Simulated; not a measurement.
Worked example: relaxation of cell and atoms of ZnO (P6_3mc, 4 atoms in the cell).

Method: PBE (plane waves, PAW).

The change in words: atoms on their sites; basis.ecutwfc: 30.9 Ry → 15.4 Ry; relax: default → cell and atoms. Reference geometry:
```yaml
crystal:
  lattice:
    - [1.62987, -2.82303, 0.00000]
    - [1.62987, 2.82303, 0.00000]
    - [0.00000, 0.00000, 5.22563]
  atoms:
    - { symbol: Zn, position: [0.66667, 0.33333, 0.50957] }
    - { symbol: Zn, position: [0.33333, 0.66667, 0.00000] }
    - { symbol: O, position: [0.66667, 0.33333, 0.88200] }
    - { symbol: O, position: [0.33333, 0.66667, 0.38200] }
```

Reference input (self-consistent single point, DFT, PBE, plane waves, default PAW files): basis.ecutwfc = 30.9 Ry; kpoints.mp_grid.grid = 9 9 5; hamiltonian.xc = pbe; hamiltonian.pseudopotentials = {kind: paw} (the program's default PAW files); scf.occupations.method = fermi_dirac; scf.occupations.width = 0.0015 Ry. This run's input differs from it in these lines:

Input for the program:
```diff
@@ -7,3 +7,3 @@
   atoms:
-    - { symbol: Zn, position: [0.666667, 0.333333, 0.509568] }
+    - { symbol: Zn, position: [0.666667, 0.333333, 0.500000] }
     - { symbol: Zn, position: [0.333333, 0.666667, 0.000000] }
@@ -12,3 +12,3 @@
 basis:
-  ecutwfc: 30.9 Ry
+  ecutwfc: 15.4 Ry
 kpoints:
@@ -20,2 +20,4 @@
   occupations: { method: fermi_dirac, width: 0.0015 Ry }
+relax:
+  cell: {}
 output:
```

Log, with long lists cut:

```
   [... SCF lines of the steps left out ...]
relax step   1: F+E_penalty+E_count = -7754.25703955 eV  Δ(F+E_penalty+E_count) = +0.000e0 eV  max|allowed force component| = 2.721e-2 eV/Å  Δτ_max = 0.0000 Å  P = +12.024 GPa  Ω = 48.088 Å³  (9 SCF iters, dr2 threshold 1.00e-7 eV, accepted)
relax step   2: F+E_penalty+E_count = -7750.64959186 eV  Δ(F+E_penalty+E_count) = +3.607e0 eV  max|allowed force component| = 2.156e-2 eV/Å  Δτ_max = 0.0003 Å  P = -28.928 GPa  Ω = 50.255 Å³  energy of the carried Pulay correction = -3.490e0 eV  (7 [...]
   [... lines left out ...]
relax step 119: F+E_penalty+E_count = -7754.38041135 eV  Δ(F+E_penalty+E_count) = +8.066e-2 eV  max|allowed force component| = 1.227e-2 eV/Å  Δτ_max = 0.0000 Å  P = -0.103 GPa  Ω = 52.965 Å³  stress off target by 1.13e0 GPa  SCF on the basis [...]
relax step 120: F+E_penalty+E_count = -7754.38752792 eV  Δ(F+E_penalty+E_count) = -7.117e-3 eV  max|allowed force component| = 2.920e-3 eV/Å  Δτ_max = 0.0019 Å  P = -0.058 GPa  Ω = 52.959 Å³  energy of the carried Pulay correction = +6.725e-3 eV  (8 [...]
Step failed. What follows is not a result of the run: it is the report of the last solve that finished, which converged after 8 SCF iterations.
Free energy (F): -7754.387528 eV
Internal energy: -7754.387527 eV  (E = F + TS)
E sigma→0 (E₀):  -7754.387528 eV
Entropy (-TS):   -0.000001 eV (-0.000 meV/atom)
Fermi energy:    5.898659 eV
--- Forces (eV/Å), atoms counted from 1 ---
   [... lines left out ...]
Error: variable-cell relaxation did not converge after 120 `relax_step` rows, as none of its last 36 fresh-basis SCF(s) at a relaxed cell met both thresholds with a finite energy. The last misses `relax.f_tol` and `relax.cell.stress_tol`: largest allowed force component 1.23e-2 eV/Å (`relax.f_tol` 1.00e-2 eV/Å), stress off the target on the free part of the cell 1.13e0 GPa (`relax.cell.stress_tol` 5.00e-2 GPa), F+E_penalty+E_count -7754.38041135 eV. The closest is row 36, whose structure comes with this error. Larger ratio of force or stress to its threshold at each such SCF whose figures are numbers: 217.868, 165.656, 129.871, 81.494, 66.530, 26.576, 17.428, 14.675, 13.892, [...]
   [... lines left out ...]
to start a new deck from the relaxed geometry:
  cell:  # Å, volume = 52.1038 Å³
    - [1.6812605415338469, -2.912028678697388, -1.704323475646988e-31]
    - [1.6812605415338469, 2.912028678697388, -1.7669238472637016e-31]
    - [-3.7048643834893065e-31, -3.579833282648972e-33, 5.321189681350605]
  atoms:
    - { symbol: Zn, position: [0.6666666666666665, 0.33333333333333326, 0.49867242960035246] }
    - { symbol: Zn, position: [0.33333333333333326, 0.6666666666666665, -0.0013275703996475773] }
    - { symbol: O, position: [0.6666666666666665, 0.33333333333333326, 0.8833275703996474] }
    - { symbol: O, position: [0.33333333333333326, 0.6666666666666665, 0.38332757039964754] }
```

The relaxation ended unconverged. 

The starting cell has typed, rounded lattice constants, without a prior relaxation at this level. Its lattice was rescaled by up to half a per cent. The cutoff lies below the one recommended for these files.

Cost on one core of a shared machine: roughly 3 min.
